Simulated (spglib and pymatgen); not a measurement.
## Pb₃Se₂(IO₃)₂: one structure

Space group C2/c (No. 15); a = 13.7152 Å, b = 5.8204 Å, c = 14.6356 Å, α = 90.00°, β = 93.44°, γ = 90.00°

| atom | site | symmetry | x | y | z |
|---|---|---|---|---|---|
| Pb | 4e | 2 | 0.0000 | 0.5681 | 0.2500 |
| Pb | 8f | 1 | 0.2058 | 0.0185 | 0.3461 |
| Se | 8f | 1 | 0.1042 | 0.0068 | 0.1286 |
| I | 8f | 1 | 0.3601 | 0.0073 | 0.5529 |
| O | 8f | 1 | 0.3451 | 0.2809 | 0.3014 |
| O | 8f | 1 | 0.0159 | 0.0444 | 0.8549 |
| O | 8f | 1 | 0.1390 | 0.2348 | 0.2017 |

Problem. Which reflections appear in the electron diffraction pattern down [110]?

Solution. one of each Friedel pair, out to 0.46 1/Å (kinematic intensities, thin crystal, no double diffraction; above 0.5 % of the strongest):

```tsv
hkl	g (1/Å)	d (Å)	I (%)
002	0.137	7.305	7.0
1 -1 1	0.200	4.991	1.6
1 -1 -2	0.229	4.369	1.7
004	0.274	3.652	7.9
1 -1 3	0.281	3.562	1.6
1 -1 4	0.335	2.985	100
2 -2 0	0.373	2.678	0.9
2 -2 1	0.381	2.623	0.5
2 -2 -2	0.395	2.534	11
2 -2 2	0.401	2.496	1.9
006	0.411	2.435	1.5
2 -2 -3	0.422	2.370	3.8
2 -2 3	0.430	2.324	1.1
1 -1 -6	0.447	2.236	35
1 -1 6	0.455	2.197	1.3
2 -2 -4	0.458	2.184	2.4
```

Structure: Materials Project mp-1193210, relaxed with DFT. By spglib and pymatgen, symprec 0.01 Å.
